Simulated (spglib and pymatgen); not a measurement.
Film: Sm(GaFe)6, Immm (No. 71), a = 5.0212 Å, b = 8.6018 Å, c = 8.6466 Å, α = β = γ = 90.00°.

Substrate: CaF2, Fm-3m (No. 225), a = b = c = 5.5160 Å, α = β = γ = 90.00°; face (110).

How well do low-index faces of Sm(GaFe)6 match CaF2 (110)? Give a small common cell within about 3 % in length and 1 % in angle.

Several could match; the one computed here: lattice matching after Zur and McGill, cells up to 250 Å², about 3 % in length and 1 % in angle, strain as put on the film; geometry alone, chemistry at the interface ignored.

```
film face  film meshes  substrate meshes  area (Å²)  side 1 (Å)  side 2 (Å)  angle (°)  strain 1 (%)  strain 2 (%)
---------  -----------  ----------------  ---------  ----------  ----------  ---------  ------------  ------------
(100)             none                 –          –           –           –          –             –             –
(010)             none                 –          –           –           –          –             –             –
(001)             none                 –          –           –           –          –             –             –
(110)                4                 8      172.1       13.51       13.51       70.5          +2.4          -2.7
```

CaF2: Coordinates from mp-2741 of the Materials Project (computed, not measured).

Coordinates from mp-1219387 of the Materials Project (computed, not measured). By spglib and pymatgen, symprec 0.01 Å.
